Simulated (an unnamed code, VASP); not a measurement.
# Cross-check of Fe between VASP and the unnamed code

Aim: how closely do two programs agree when they are given the same cell, functional and k mesh? The cell is taken from a series of VASP runs on this material, whose earlier steps may have relaxed, scaled or displaced it; both programs get it as it stands.

Main program and level: unnamed code; plane waves, with VASP 6.6.1 beside it; band structure at LDA and single point at LDA.

## 1. The starting structure

The structure is cubic, space group Im-3m (No. 229). The conventional cell has a = 2.740 Å, b = 2.740 Å, c = 2.740 Å, α = 90.00°, β = 90.00°, γ = 90.00°. Nearest to Fe lie 8 Fe at 2.37 Å.

## 2. VASP: band structure, LDA

A single point gives forces, pressure and levels at one fixed geometry, so differences don't come from the geometry; what else differs is listed under the comparison.

Lines of VASP's logs that name or quote its potential files are left out.

INCAR

```
SYSTEM = Fe
PREC = Accurate
ENCUT = 400
EDIFF = 1E-06
NELM = 100
ISMEAR = 1
SIGMA = 0.2
LREAL = .FALSE.
ALGO = Normal
GGA = CA
NBANDS = 17
ISPIN = 2
MAGMOM = 1.826
LASPH = .TRUE.
LMAXMIX = 4
LORBIT = 11
LWAVE = .FALSE.
LCHARG = .FALSE.
KPAR = 4
```

POSCAR

```
Fe
1.0
   -1.3700435330      1.3700435330      1.3700435330
    1.3700435330     -1.3700435330      1.3700435330
    1.3700435330      1.3700435330     -1.3700435330
Fe
1
Direct
    0.0000000000      0.0000000000      0.0000000000
```

KPOINTS

```
Automatic mesh
0
Gamma
11 11 11
0 0 0
```

KPOINTS_OPT

```
Line mode
16
Line-mode
Reciprocal
  0.00000000   0.00000000   0.00000000 GAMMA
  0.50000000  -0.50000000   0.50000000 H

  0.50000000  -0.50000000   0.50000000 H
  0.00000000   0.00000000   0.50000000 N

  0.00000000   0.00000000   0.50000000 N
  0.00000000   0.00000000   0.00000000 GAMMA

  0.00000000   0.00000000   0.00000000 GAMMA
  0.25000000   0.25000000   0.25000000 P

  0.25000000   0.25000000   0.25000000 P
  0.50000000  -0.50000000   0.50000000 H

  0.25000000   0.25000000   0.25000000 P
  0.00000000   0.00000000   0.50000000 N
```

PAW data sets: Fe (LDA family, release 64).

Launch:

```bash
> mpirun -np 4 vasp_std
```

Numbers of over 12 decimals in the logs are rounded to 6 here.

The log of the run:

```text
[banner, memory and clock lines left out]
running    4 mpi-ranks, on    1 nodes
 distrk:  each k-point on    1 cores,    4 groups
 distr:  one band on    1 cores,    1 groups

 POSCAR found type information on POSCAR Fe
 POSCAR found :  1 types and       1 ions
 LDA part: xc-table for (Slater(with rela. corr.)+CA(PZ))
 , standard interpolation
 POSCAR, INCAR and KPOINTS ok, starting setup
 FFT: planning ... GRIDC
 FFT: planning ... GRID_SOFT
 FFT: planning ... GRID
 WAVECAR not read
 entering main loop
       N       E                     dE             d eps       ncg     rms          rms(c)
DAV:   1     0.171494973357E+02    0.17149E+02   -0.31149E+03  4465   0.500E+02
DAV:   2    -0.967730310274E+01   -0.26827E+02   -0.24638E+02  4192   0.103E+02
DAV:   3    -0.104446229526E+02   -0.76732E+00   -0.76172E+00  4678   0.180E+01
DAV:   4    -0.104465970711E+02   -0.19741E-02   -0.19738E-02  4682   0.825E-01
DAV:   5    -0.104466019596E+02   -0.48885E-05   -0.48892E-05  4772   0.420E-02    0.128E+01
DAV:   6    -0.929501561683E+01    0.11516E+01   -0.87616E+00  5297   0.317E+01    0.460E+00
DAV:   7    -0.923616159406E+01    0.58854E-01   -0.44825E-01  4844   0.705E+00    0.289E+00
DAV:   8    -0.922603385949E+01    0.10128E-01   -0.52785E-03  4728   0.388E-01    0.138E+00
DAV:   9    -0.921680986541E+01    0.92240E-02   -0.48769E-03  5304   0.355E-01    0.398E-01
DAV:  10    -0.921677767033E+01    0.32195E-04   -0.57844E-04  4974   0.224E-01    0.143E-01
DAV:  11    -0.921677162768E+01    0.60426E-05   -0.12679E-04  4653   0.115E-01    0.299E-02
DAV:  12    -0.921677697697E+01   -0.53493E-05   -0.37644E-06  4088   0.173E-02    0.120E-02
DAV:  13    -0.921677850904E+01   -0.15321E-05   -0.87994E-07  3707   0.826E-03    0.308E-03
DAV:  14    -0.921677853583E+01   -0.26789E-07   -0.91036E-08  2179   0.170E-03
   1 F= -.92167785E+01 E0= -.92163915E+01  d E =-.116118E-02  mag=     1.8576
 Start KPOINTS_OPT (optional k-point list driver)
k-point batch [1-56\96]
       N       E                     dE             ncg
DAV:   1     0.344780387030E+04   -0.11391E+05     4377
DAV:   2     0.195216467944E+04   -0.14956E+04     4212
DAV:   3     0.190008840051E+04   -0.52076E+02     4415
DAV:   4     0.189993981926E+04   -0.14858E+00     4633
DAV:   5     0.189993948193E+04   -0.33733E-03     4613
DAV:   6     0.189993948075E+04   -0.11757E-05     4071
DAV:   7     0.189993948071E+04   -0.37033E-07     3698
k-point batch [57-96\96]
       N       E                     dE             ncg
DAV:   1     0.384085272499E+04   -0.13663E+05     3104
DAV:   2     0.267592811093E+04   -0.11649E+04     3039
DAV:   3     0.264574414693E+04   -0.30184E+02     3464
DAV:   4     0.264566354074E+04   -0.80606E-01     3428
DAV:   5     0.264566332586E+04   -0.21488E-03     3556
DAV:   6     0.264566332492E+04   -0.93720E-06     2868
```

OUTCAR, selected parts (step 2):

```text
ion  position               nearest neighbor table
   1  0.000  0.000  0.000-

  LATTYP: Found a body centered cubic cell.
 ALAT       =     2.7400870660

 Subroutine GETGRP returns: Found 48 space group operations
 (whereof 48 operations were pure point group operations)

The static configuration has the point symmetry O_h .

 Found     56 irreducible k-points:

   k-points           NKPTS =     56   k-points in BZ     NKDIM =     56   number of bands    NBANDS=     17

   dimension x,y,z NGX =    16 NGY =   16 NGZ =   16
   dimension x,y,z NGXF=    32 NGYF=   32 NGZF=   32

   ENCUT  =  400.0 eV  29.40 Ry    5.42 a.u.   3.87  3.87  3.87*2*pi/ulx,y,z

   NELECT =       8.0000    total number of electrons

 k-points in reciprocal lattice and weights: Automatic mesh
   0.00000000  0.00000000  0.00000000       0.001
   0.09090909  0.00000000  0.00000000       0.009
   0.18181818  0.00000000  0.00000000       0.009
   0.27272727  0.00000000  0.00000000       0.009
   0.36363636  0.00000000  0.00000000       0.009
   0.45454545  0.00000000  0.00000000       0.009
   0.09090909  0.09090909  0.00000000       0.018
   0.18181818  0.09090909  0.00000000       0.036
   0.27272727  0.09090909  0.00000000       0.036
[...]
-0.45454545 -0.45454545  0.36363636       0.006
  -0.45454545  0.45454545  0.45454545       0.005

 average (electrostatic) potential at core
       1 -42.9717

 E-fermi :   6.8456

 spin component 1
 k-point     1 :       0.0000    0.0000    0.0000
  band No.  band energies     occupation
    ...
      2       4.3482      1.00000
      3       4.3482      1.00000
      4       4.3482      1.00000
      5       5.9104      1.00000
      6       5.9104      1.00000
      7      32.6333      0.00000
      8      32.6333      0.00000
      9      32.6333      0.00000
     10      38.4573      0.00000
     11      38.4573      0.00000
    ...

 k-point     2 :       0.0909    0.0000    0.0000
  band No.  band energies     occupation
    ...
      2       4.2374      1.00000
      3       4.3336      1.00000
      4       4.5623      1.00000
      5       5.8038      1.00000
      6       5.9193      1.00000
      7      30.7295      0.00000
      8      32.1519      0.00000
      9      32.5022      0.00000
     10      37.6308      0.00000
     11      38.2165      0.00000
    ...

 k-point     3 :       0.1818    0.0000    0.0000
  band No.  band energies     occupation
    ...
      2       3.9485      1.00000
      3       4.2346      1.00000
      4       5.1626      1.00000
      5       5.6623      1.00000
      6       5.9521      1.00000
      7      26.8993      0.00000
      8      30.4991      0.00000
      9      32.2298      0.00000
     10      34.9861      0.00000
     11      36.8537      0.00000
    ...

 k-point     4 :       0.2727    0.0000    0.0000
  band No.  band energies     occupation
    ...
      2       3.5858      1.00000
      3       4.2282      1.00000
      4       5.7186      1.00000
      5       6.0131      1.00000
      6       6.0149      1.00000
      7      22.6135      0.00000
      8      28.4780      0.00000
      9      31.9786      0.00000
     10      32.1195      0.00000
     11      36.0944      0.00000
    ...

 k-point     5 :       0.3636    0.0000    0.0000
  band No.  band energies     occupation
      1       1.2200      1.00000
      2       3.2668      1.00000
      3       5.1404      1.00000
      4       5.9219      1.00000
      5       6.0881      1.00000
      6       6.8836      0.34248
      7      18.5689      0.00000
      8      26.8702      0.00000
      9      29.8910      0.00000
     10      31.8091      0.00000
    ...

 k-point     6 :       0.4545    0.0000    0.0000
  band No.  band energies     occupation
      1       1.3230      1.00000
      2       3.0830      1.00000
      3       5.9250      1.00000
      4       6.1419      1.00000
      5       6.8887      0.32247
      6       7.4502     -0.00008
      7      15.6107      0.00000
      8      25.9993      0.00000
      9      28.6397      0.00000
    ...

  Total        0.0004791      0.0004791      0.0004791     -0.0000000     -0.0000000      0.0000000
  in kB        0.0746156      0.0746156      0.0746156     -0.0000000     -0.0000000      0.0000000
  external PRESSURE =       0.0746156 kB  Pullay stress =       0.0000000 kB

  energy-cutoff  :      400.00
  volume of cell :       10.29
      direct lattice vectors                 reciprocal lattice vectors
    -1.370043533  1.370043533  1.370043533     0.000000000  0.364951907  0.364951907
     1.370043533 -1.370043533  1.370043533     0.364951907  0.000000000  0.364951907
     1.370043533  1.370043533 -1.370043533     0.364951907  0.364951907  0.000000000

 POSITION                                       TOTAL-FORCE (eV/Angst)
 -----------------------------------------------------------------------------------
      0.00000      0.00000      0.00000         0.000000      0.000000      0.000000
 -----------------------------------------------------------------------------------
    total drift:                                0.000000     -0.000000     -0.000000

  FREE ENERGIE OF THE ION-ELECTRON SYSTEM (eV)
  ---------------------------------------------------
  free  energy   TOTEN  =        -9.2167785358 eV

  energy  without entropy=       -9.2156173535  energy(sigma->0) =       -9.21639148

 total charge
# of ion       s       p       d       tot
------------------------------------------
    1        0.530   0.628   6.344   7.502

 magnetization (x)
# of ion       s       p       d       tot
------------------------------------------
    1       -0.010  -0.036   1.871   1.826

[... 6 further parts left out ...]
```

The run ends at a pressure of 0.01 GPa.

## 3. The unnamed code: band structure, LDA

The unnamed code runs on its default PAW (the set named soft_2) files.

The same cell, functional (in two slightly different forms), mesh and smearing now go to the unnamed code, which takes its cutoff from its data sets.

input.yaml

```yaml
crystal:
  lattice:
    - [-1.370043533, 1.370043533, 1.370043533]
    - [1.370043533, -1.370043533, 1.370043533]
    - [1.370043533, 1.370043533, -1.370043533]
  atoms:
    - { symbol: Fe, position: [0.0, 0.0, 0.0], spin: 1.826 }
hamiltonian:
  xc: lda
  pseudopotentials: { kind: paw }
magnetization:
  spin_polarized: true
kpoints:
  mp_grid: { grid: [11, 11, 11] }
  band_path:
    path:
      - [0.0, 0.0, 0.0]
      - [0.1, -0.1, 0.1]
      - [0.2, -0.2, 0.2]
      - [0.3, -0.3, 0.3]
      - [0.43333, -0.43333, 0.43333]
      - [0.5, -0.5, 0.5]
      - [0.4, -0.4, 0.5]
      - [0.3, -0.3, 0.5]
      - [0.16667, -0.16667, 0.5]
      - [0.06667, -0.06667, 0.5]
      - [0.0, 0.0, 0.5]
      - [0.0, 0.0, 0.36667]
      - [0.0, 0.0, 0.26667]
      - [0.0, 0.0, 0.16667]
      - [0.0, 0.0, 0.06667]
      - [0.01667, 0.01667, 0.01667]
      - [0.06667, 0.06667, 0.06667]
      - [0.11667, 0.11667, 0.11667]
      - [0.16667, 0.16667, 0.16667]
      - [0.23333, 0.23333, 0.23333]
      - [0.26667, 0.2, 0.26667]
      - [0.31667, 0.05, 0.31667]
      - [0.38333, -0.15, 0.38333]
      - [0.43333, -0.3, 0.43333]
      - [0.48333, -0.45, 0.48333]
      - [0.23333, 0.23333, 0.26667]
      - [0.16667, 0.16667, 0.33333]
      - [0.11667, 0.11667, 0.38333]
      - [0.06667, 0.06667, 0.43333]
      - [0.0, 0.0, 0.5]
    npoints: 1
scf:
  occupations: { method: methfessel_paxton, width: 0.2 }
  n_extra_bands: 8
output:
  forces: true
  stress: true
  eigenvalues: true
```

Launch:

```bash
> dft run input.yaml --threads 2 --pin off --max-ram 4608MiB --backend cpu --events-out ev --progress --plain --runs-dir out
```

The log of the run:

```text
scf.n_extra_bands = 8 over 8 filled bands (N_el = 16.0): the run solves 16 bands
Engine: dft, aarch64-unknown-linux-gnu
Pseudopotentials: kind: paw
Pseudopotential: Fe, paw, valence charge 16, recommended cutoff 420 eV (normal), Fe.paw
Functional definition: SPW92
  exchange = slater_x
  correlation = pw_c
Crystal: 1 atoms, lattice volume = 10.286 Å³
Basis set: ecut = 420 eV, 201 PW (Γ)
Bands: 16, of which v1, the nominal top of the filled ones, is band 8 counted from 1 (7 counted from 0)
Symmetry: 48 space group operations
Space group: Im-3m (ITA 229), of the structure as read, at distance tolerance 2.2e-5 Å
Magnetic group: BNS 229.140 (UNI 1642), of the structure as read, at distance tolerance 2.2e-5 Å
k-points: 56 of 1331
Non-local potential: Fe, projectors of the file, l = 0: 3, l = 1: 2, l = 2: 3, l = 3: 1
PAW form: soft (Blöchl's): semilocal exchange-correlation on the pseudo side does not see the compensation charge
PAW frozen core: Fe, regenerated for the run's functional, and the local potential with it (the file was generated under x = pbe(κ = 0.804, μ = 0.219515), c = pbe(β = 0.066725))
PAW one-centre angular grid: Fe, 590 points (default); XC on 64 Gauss nodes
Initial density: superposition of atomic densities (chi_scale 0.1, normalization cell)
Starting moments: Σ|m| = 1.826 μB on 1 of 1 site
Initial wavefunctions: pseudopotential atomic-orbital guess
Functional: x = slater, c = lda
SCF iter   1: F=—  HF=-4420.211920 eV  |F-HF|=—  |Δ(HF+E_count)|=         —  Δρ=1.20e-1 (↑9.06e-2 ↓1.20e-1)  dr2=2.70e0  dr2_m=8.71e-2  M=1.707 μB ∫|m|=1.716 μB  β_m=0.30  ethr=3.10e-3  ⟨swp⟩=4.9  Hψ=8323  notcnv=0  defer=7
Mixer restart at iter 1: flushing history
preconditioner: auto → none  [metal: Δε(μ)=0.109 eV  Ē_g=20.018 eV  σ=0.200 eV  W_gap=0.30  n_scr=0 (ndim 8)  ℏωp=32.7 eV  f_vac=0.000  D(μ)=1.08/eV (n_scr^D=12)]
SCF iter   2: F=—  HF=-4419.158118 eV  |F-HF|=—  |Δ(HF+E_count)|=    1.05e0  Δρ=8.51e-2 (↑8.51e-2 ↓5.01e-2)  dr2=8.48e-2  dr2_m=4.19e-1  M=2.044 μB ∫|m|=2.074 μB  β_m=0.29  ethr=3.10e-3  ⟨swp⟩=3.7  Hψ=4370  notcnv=0  defer=267
SCF iter   3: F=—  HF=-4419.411078 eV  |F-HF|=—  |Δ(HF+E_count)|=   2.53e-1  Δρ=4.56e-2 (↑4.56e-2 ↓4.04e-2)  dr2=4.56e-3  dr2_m=1.72e-1  M=1.982 μB ∫|m|=2.012 μB  β_m=0.64  ethr=5.30e-4  ⟨swp⟩=2.9  Hψ=3444  notcnv=0  defer=275
SCF iter   4: F=—  HF=-4419.911939 eV  |F-HF|=—  |Δ(HF+E_count)|=   5.01e-1  Δρ=1.68e-2 (↑1.68e-2 ↓2.83e-3)  dr2=2.56e-2  dr2_m=5.61e-3  M=1.970 μB ∫|m|=2.010 μB  β_m=0.82  ethr=2.85e-5  ⟨swp⟩=2.3  Hψ=3427  notcnv=0  defer=274
SCF iter   5: F=—  HF=-4419.941399 eV  |F-HF|=—  |Δ(HF+E_count)|=   2.95e-2  Δρ=4.15e-3 (↑4.15e-3 ↓2.86e-3)  dr2=3.30e-3  dr2_m=4.06e-5  M=1.944 μB ∫|m|=1.987 μB  β_m=0.76  ethr=2.85e-5  ⟨swp⟩=2.5  Hψ=3050  notcnv=0  defer=267
SCF iter   6: F=—  HF=-4419.940887 eV  |F-HF|=—  |Δ(HF+E_count)|=   5.12e-4  Δρ=7.78e-4 (↑4.14e-4 ↓7.78e-4)  dr2=7.57e-5  dr2_m=1.34e-5  M=1.933 μB ∫|m|=1.977 μB  β_m=0.88  ethr=2.06e-5  ⟨swp⟩=1.2  Hψ=2120  notcnv=0  defer=266
SCF iter   7: F=—  HF=-4419.941013 eV  |F-HF|=—  |Δ(HF+E_count)|=   1.26e-4  Δρ=6.21e-5 (↑6.21e-5 ↓4.11e-5)  dr2=4.97e-7  dr2_m=8.57e-8  M=1.930 μB ∫|m|=1.973 μB  β_m=0.78  ethr=4.73e-7  ⟨swp⟩=2.2  Hψ=2468  notcnv=0  defer=266
SCF iter   8: F=—  HF=-4419.928247 eV  |F-HF|=—  |Δ(HF+E_count)|=         —  Δρ=1.60e-3 (↑1.60e-3 ↓1.36e-3)  dr2=1.12e-5  dr2_m=2.00e-4  M=1.917 μB ∫|m|=1.962 μB  β_m=0.78  ethr=3.11e-9  ⟨swp⟩=1.5  Hψ=2006  notcnv=0  defer=265
Mixer restart at iter 8: flushing history
iteration 8: the input's own smearing fills from here on; a Gaussian of 0.2 eV has filled iterations ahead of it
SCF iter   9: F=—  HF=-4419.928300 eV  |F-HF|=—  |Δ(HF+E_count)|=   5.29e-5  S|Δr|=    0.00e0  Δρ=1.18e-3 (↑6.28e-4 ↓1.18e-3)  dr2=2.35e-5  dr2_m=7.52e-5  M=1.912 μB ∫|m|=1.958 μB  β_m=0.89  ethr=3.11e-9  ⟨swp⟩=3.1  Hψ=2820  notcnv=0  defer=265
SCF iter  10: F=—  HF=-4419.928441 eV  |F-HF|=—  |Δ(HF+E_count)|=   1.41e-4  S|Δr|=    0.00e0  Δρ=2.25e-3 (↑2.25e-3 ↓5.92e-4)  dr2=4.80e-4  dr2_m=7.51e-5  M=1.906 μB ∫|m|=1.951 μB  β_m=0.21  ethr=3.11e-9  ⟨swp⟩=3.0  Hψ=3383  notcnv=0  defer=265  recentre
SCF iter  11: F=—  HF=-4419.928315 eV  |F-HF|=—  |Δ(HF+E_count)|=   1.26e-4  S|Δr|=    0.00e0  Δρ=7.29e-4 (↑5.73e-4 ↓7.29e-4)  dr2=1.84e-6  dr2_m=3.99e-5  M=1.909 μB ∫|m|=1.954 μB  β_m=0.60  ethr=3.11e-9  ⟨swp⟩=3.0  Hψ=3393  notcnv=0  defer=265
SCF iter  12: F=—  HF=-4419.928331 eV  |F-HF|=—  |Δ(HF+E_count)|=   1.60e-5  S|Δr|=    0.00e0  Δρ=3.73e-5 (↑3.73e-5 ↓2.86e-5)  dr2=5.25e-9  dr2_m=9.96e-8  M=1.902 μB ∫|m|=1.947 μB  β_m=0.80  ethr=6.25e-10  ⟨swp⟩=7.1  Hψ=9604  notcnv=0
SCF iter  13: F=-4419.928331 eV  HF=-4419.928331 eV  |F-HF|=2.74e-9  |Δ(HF+E_count)|=   8.42e-8  S|Δr|=    0.00e0  Δρ=6.12e-6 (↑6.12e-6 ↓4.57e-6)  dr2=2.46e-10  dr2_m=2.56e-9  M=1.902 μB ∫|m|=1.948 μB  ethr=3.28e-11  ⟨swp⟩=3.1  Hψ=4111  notcnv=0
SCF 1 converged in 13 iterations: F = -4419.928331 eV  dr2 = 2.46e-10
  greatest PAW one-centre occupation: 1.003 electrons in one spin orbital (limit 2), on the Fe atom at site 0 (counted from 0), in its partial waves of l = 1
this state was not tested for a lower state beside it, because cold or Methfessel-Paxton smearing, or corrected tetrahedra, fill the levels in a way that the test cannot read (fill_not_monotonic; see scf.lower_state_search)
NSCF: frozen V_eff on 30 k-points
SCF converged after 13 iterations
Magnetization: 1.9023 μB (8.9511 up, 7.0489 down)
Absolute magnetization: 1.9477 μB (∫|ρ↑−ρ↓|, with the PAW one-centre terms)
Spin contamination: 0.0164 ħ² per cell (⟨S²⟩ above its minimum at these occupations)
Per-site moments (μB) at R_I (Å): [(1.903444, 0.978856)]
Free energy (F): -4419.928331 eV
Harris-Foulkes:  -4419.928331 eV  (|F-HF|=2.74e-9)
Internal energy: -4419.925368 eV  (E = F + TS)
E sigma→0 (E₀):  -4419.927590 eV
Entropy (-TS):   -0.002963 eV (-2.963 meV/atom)
Fermi energy:    20.596660 eV
--- Per-component energies (eV) ---
  E_band       = -179.698843
  E_kinetic    = 354.454413
  E_local      = -1944.567902  (includes V_loc(G=0)·N_el)
  E_nonlocal   = 221.055446
  E_hartree    = 820.113271
  E_xc         = -118.432558
  E_vxc        = -153.299756  (∫ρ·V_xc dr)
  E_paw        = -1304.973674  (= ΣΔE_a)
  E_vpaw       = -297.569437  (= ΣTr[D̂ρ^β])
  E_aug_tail   = 0.001040  (compensation charges beyond the density's cutoff)
  E_ewald      = -2447.976940
  E_core_change = 0.401536  (= ΣΔE_core)
  E_smearing   = -0.002963  (= −TS)
  E_closure    = 0.000000  (closes the sum)
  Σ components = -4419.928331   (vs F -4419.928331, Δ=0.00e0)
--- Forces (eV/Å), atoms counted from 1 ---
  atom   1  Fe    -0.00000000     0.00000000     0.00000000
  max |Σ_I F_I| component: 2.42e-31 eV/Å
--- Stress (GPa, compression-positive) ---
        1.735368       0.000000       0.000000
       -0.000000       1.735368       0.000000
       -0.000000       0.000000       1.735368
  P = ⅓ Tr σ = 1.7354 GPa (17.354 kbar)
--- Band table (eV; the first three rows and the last of 112) ---
  k-point 0 ↑: bands = [... 4 lower, 11.3447, 18.0665, 18.0665, 18.0665, 19.6357, 19.6357, 45.6513, 45.6513, ... 4 higher]
  k-point 1 ↑: bands = [... 4 lower, 11.7147, 17.9552, 18.0516, 18.2813, 19.5281, 19.6450, 43.9859, 45.2611, ... 4 higher]
  k-point 2 ↑: bands = [... 4 lower, 12.7465, 17.6646, 17.9495, 18.8839, 19.3854, 19.6779, 40.4082, 43.7746, ... 4 higher]
  k-point 55 ↓: bands = [... 4 lower, 16.6558, 16.6684, 22.5727, 22.5727, 22.7198, 30.4271, 31.8305, 31.8305, ... 4 higher]
```

Wall time 3.2 s (2 threads of Arm Neoverse N1, shared host); peak memory 0.26 GiB; 5.3 s of CPU time.

## 4. Side by side

Known differences besides the potentials themselves: the two LDA forms differ slightly; the data sets hold 16 valence electrons in the unnamed code (default PAW (the set named soft_2) files) and 8 in VASP; the cutoff is 420 eV in the unnamed code and 400 eV in VASP; VASP's log shows a relativistic correction to its local exchange, the unnamed code's none; site moments are counted in spheres of each program's own size. Total energies have different zeros and are not compared.

Compared:

| quantity | unnamed code | VASP | difference |
| --- | --- | --- | --- |
| pressure (GPa) | 1.74 | 0.01 | +1.73 |
| pressure without the unnamed code's Pulay correction (GPa) | 1.53 | 0.01 | +1.53 |
| total moment (μB) | 1.90 | 1.86 | +0.04 |
| moment on Fe1 (μB) | 1.90 | 1.83 | +0.08 |

The unnamed code's pressure holds a Pulay correction of 0.20 GPa; VASP's holds none.

## 5. What the set-up changes

Further runs change the set-up of one program: the unnamed code's method, potentials or start, or VASP's data sets, cutoff or form of LDA. The table gives the unnamed code less VASP for each quantity, since a change that brings one quantity closer may part another.

| run | pressure (GPa) | total moment (μB) | pressure without the unnamed code's Pulay correction (GPa) |
| --- | --- | --- | --- |
| as above | 1.7 | 0.045 | 1.5 |
| cores kept as stored | 1.9 | 0.045 | 1.6 |
| unnamed code's all-electron LAPW method | 1.5 | 0.040 |  |
| unnamed code's larger PAW set (cutoff 950 eV) | 1.6 | 0.043 |  |
| norm-conserving potentials (cutoff 1225 eV) | 3.8 | 0.17 | 3.7 |

Wall times of the further runs, in the table's order: the unnamed code 3.3 s, the unnamed code 17 s, the unnamed code 5.8 s and the unnamed code 5.2 s, on 2 threads of Arm Neoverse N1, shared host.

[end of part 1 of 2]

[Lines on the potential files, build, host, timing and source positions are cut from VASP's logs without a mark.]

[Logs are printed without paths, hosts, clocks, repeated set-up lines and the standing remarks that a program may print on its own settings, such as how far it seeks lower states.]

[Hosts, paths, dates, database ids (printed as entryN), source tags and the programs' standing remarks are cut or masked in the printed files.]
